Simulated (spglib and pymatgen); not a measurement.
Space group P-62m (No. 189); a = b = 6.0770 Å, c = 3.2384 Å, α = β = 90.00°, γ = 120.00°

```csv
atom,site,symmetry,x,y,z
Mn,3g,m2m,0.3978,0.3978,0.5000
Mn,3f,m2m,0.0000,0.2553,0.0000
P,2c,-6..,0.3333,0.6667,0.0000
P,1b,-62m,0.0000,0.0000,0.5000
```

In a 2×2×2 supercell of the conventional cell, repeated periodically, the P atom at (0.0000, 0.0000, 0.5000) of the first cell is replaced by Sc; no atom relaxes.

Which space group has the crystal after this change?

Hexagonal, point group -6m2 (order 12, from 12), Pearson symbol hP72. (No energy is implied.) Sites in one of the equivalent settings:

Space group P-62m (No. 189); a = b = 12.1540 Å, c = 6.4768 Å, α = β = 90.00°, γ = 120.00°

| atom | site | symmetry | x | y | z |
|---|---|---|---|---|---|
| Mn | 3f | m2m | 0.0000 | 0.3011 | 0.0000 |
| Mn | 3g | m2m | 0.6989 | 0.6989 | 0.5000 |
| Mn | 6j | m.. | 0.3011 | 0.5000 | 0.0000 |
| Mn | 6k | m.. | 0.3011 | 0.5000 | 0.5000 |
| Mn | 3f | m2m | 0.1989 | 0.1989 | 0.0000 |
| Mn | 3g | m2m | 0.1989 | 0.1989 | 0.5000 |
| Mn | 6i | ..m | 0.8723 | 0.8723 | 0.2500 |
| Mn | 6i | ..m | 0.3723 | 0.3723 | 0.2500 |
| Mn | 12l | 1 | 0.1277 | 0.5000 | 0.2500 |
| P | 12l | 1 | 0.1667 | 0.3333 | 0.2500 |
| P | 4h | 3.. | 0.3333 | 0.6667 | 0.2500 |
| Sc | 1a | -62m | 0.0000 | 0.0000 | 0.0000 |
| P | 1b | -62m | 0.0000 | 0.0000 | 0.5000 |
| P | 3f | m2m | 0.0000 | 0.5000 | 0.0000 |
| P | 3g | m2m | 0.5000 | 0.5000 | 0.5000 |

The structure is the DFT-relaxed one (GGA, GGA+U or r2SCAN) of Materials Project entry mp-1849. Worked out with spglib and pymatgen to 0.01 Å.
